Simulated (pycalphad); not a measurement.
# Phase fractions of Al-0.8201Mg-1.958Cu (wt.%)

Source of the numbers: pycalphad with the COST 507 light-alloy database (1999); pressure 1 atm. These are 1990s assessments: newer ones move some temperatures and phases. Amounts are mole fractions of atoms. Kinetics are ignored, which matters at the lower temperatures.

| T (°C) | liquid | fcc | ALCU_THETA | SPHASE |
|---|---|---|---|---|
| 652 | 1.000 | - | - | - |
| 602 | 0.012 | 0.988 | - | - |
| 427 | - | 1.000 | - | - |
| 377 | - | 0.991 | 0.009 | - |
| 327 | - | 0.983 | 0.012 | 0.005 |
| 277 | - | 0.975 | 0.007 | 0.017 |
| 227 | - | 0.970 | 0.004 | 0.026 |
| 177 | - | 0.968 | 0.001 | 0.031 |
| 127 | - | 0.967 | - | 0.033 |
| 77 | - | 0.966 | - | 0.034 |

Database names, with the compositions (at.%) that they take in these runs: ALCU_THETA: Al 67 Cu 33; SPHASE: Al 50 Mg 25 Cu 25.
